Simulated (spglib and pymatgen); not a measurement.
Na3VH6O7: one structure

An unreduced description of a crystal follows.

```xyz
17
Lattice="-4.2812 2.4718 2.6065 4.2812 2.4718 2.6065 -4.2812 7.4153 0.0000" Properties=species:S:1:pos:R:3 pbc="T T T"
H     -1.5516     2.4873     2.4886
H     -1.4790     7.2950     2.4886
H     -1.8768     3.6633     0.8160
H     -2.3349     6.4254     0.8160
H     -0.2167     7.1194     3.4225
H     -1.3978     7.4258     5.0951
Na    -5.2709     7.2467     1.0365
Na    -3.9788     8.2671     3.6430
Na     0.5400     4.1661     3.6430
O      1.3780     2.4403     2.1431
O     -6.0828     8.9352     2.5704
O     -0.5163     7.5622     2.5704
O     -3.0915     6.5339     2.3581
O     -4.2136     3.9381     2.3581
O     -1.4045     4.2643     2.3581
O      2.1707     5.6542     2.5704
V     -2.9032     4.9121     3.0224
```

**Question.** Find the space group, the conventional cell and the occupied Wyckoff positions.

**Answer.** Trigonal, point group 3, Pearson symbol hR17; the primitive cell holds 17 atoms. Sites, in one of the equivalent choices of origin:

Space group R3, hexagonal axes (No. 146); a = 8.562 Å, b = 8.562 Å, c = 7.819 Å, α = 90.00°, β = 90.00°, γ = 120.00°

```csv
atom,site,symmetry,x,y,z
Na,9b,1,0.1006,0.4524,0.0767
V,3a,3.,0.0000,0.0000,0.9974
H,9b,1,0.4626,0.2977,0.0486
H,9b,1,0.6610,0.0063,0.2624
O,3a,3.,0.0000,0.0000,0.2183
O,9b,1,0.4480,0.2020,0.2458
O,9b,1,0.3093,0.4334,0.2729
```

Coordinates from mp-643263 of the Materials Project (computed, not measured). By spglib and pymatgen, symprec 0.01 Å.
